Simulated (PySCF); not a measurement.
Gas-phase reaction: 4 HCN + 3 H2 → 2 N2 + C4H10 (n-butane)

Computed with PySCF and rigid-rotor harmonic-oscillator thermochemistry at 1 bar. Table values come from the NASA 1993 polynomials. † marks an energy on the PBE0/def2-TZVP geometry and frequencies. CCSD(T) freezes the core. All species are closed-shell singlets. CCSD(T) isn't extrapolated to the basis-set limit.

CCSD(T)/def2-SVP† gives ΔH°(298 K) = -677.5 kJ.

**Question.** What does PBE0/def2-SVP† give, and where does the table lie?

**Answer.** PBE0/def2-SVP†: -773.8 kJ. Table: -665.8 kJ.
